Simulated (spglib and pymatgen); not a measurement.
Space group P4/mmm (No. 123); a = 4.1498 Å, b = 4.1498 Å, c = 9.2928 Å, α = 90.00°, β = 90.00°, γ = 90.00°

| atom | site | symmetry | x | y | z |
|---|---|---|---|---|---|
| Ba | 2g | 4mm | 0.0000 | 0.0000 | 0.2179 |
| Ba | 1d | 4/mmm | 0.5000 | 0.5000 | 0.5000 |
| Zn | 1c | 4/mmm | 0.5000 | 0.5000 | 0.0000 |
| N | 2h | 4mm | 0.5000 | 0.5000 | 0.1995 |
| O | 1b | 4/mmm | 0.0000 | 0.0000 | 0.5000 |

### Question
How many optical modes are there at Γ, of which symmetry, and which show in IR and Raman spectra?

### Answer
Point group 4/mmm, 7 atoms in the primitive cell, 21 modes. Γ = 2A1g + 2Eg + 5A2u + 5Eu. Acoustic: A2u + Eu. IR active: 4A2u + 4Eu. Raman active: 2A1g + 2Eg. Silent: none. (Labels as in phonopy's character tables, standard setting.)

### Question
Can this crystal be polar, piezoelectric or chiral, and how many independent tensor components has it?

### Answer
* **Point group**: 4/mmm
* **Centre of inversion**: yes
* **Chiral (Sohncke) group**: no
* **Spontaneous polarisation**: forbidden
* **Dielectric tensor**: 2 independent; non-zero ε11, ε22, ε33
* **Piezoelectric tensor**: all zero
* **Elastic tensor**: 6 independent; non-zero C11, C12, C13, C22, C23, C33, C44, C55, C66

(Cartesian frame: a along x, b in the xy plane; Voigt indices.)

Structure: Materials Project mp-545788, relaxed with DFT. By spglib and pymatgen, symprec 0.01 Å.
